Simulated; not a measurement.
Functionals side by side, with their cost (level): BaO (Fm-3m, 2 atoms in the cell)

```
CELL_PARAMETERS angstrom
      0.00000     2.79039     2.79039
      2.79039     0.00000     2.79039
      2.79039     2.79039     0.00000
ATOMIC_POSITIONS crystal
  Ba 0.00000 0.00000 0.00000
  O  0.50000 0.50000 0.50000
```

Program: an electronic-structure code, default PAW files made with PBE; each row names its functional.

Base settings: basis.ecutwfc = 30.9 Ry; kpoints.mp_grid.grid = 8 8 8; hamiltonian.xc = hse06; hamiltonian.pseudopotentials = {kind: paw} (the program's default PAW files); scf.occupations.method = fixed.

Differences are taken from HSE06, a reference of convenience: it is no measurement, and no ranking of the functionals follows.

Core times come from one kind of shared machine and are given to one figure; runs under 30 s give none.

The starting cell comes from a database of computed structures (which also holds hypothetical and non-ambient phases and stackings), without a prior relaxation at this level. The program's pressure includes its estimate of the finite-basis (Pulay) stress.

```
level   gap on the mesh less reference (eV)  pressure less reference (GPa)  core time / reference (rough)
------  -----------------------------------  -----------------------------  -----------------------------
PBEsol                               -1.373                          -1.53                              –
PBE0                                  0.732                          -0.03                            0.8
HSE06                                 0.000                           0.00                              1
```

PBEsol ran in under 30 s, against roughly 200 s for HSE06.

Keys are those of the program.
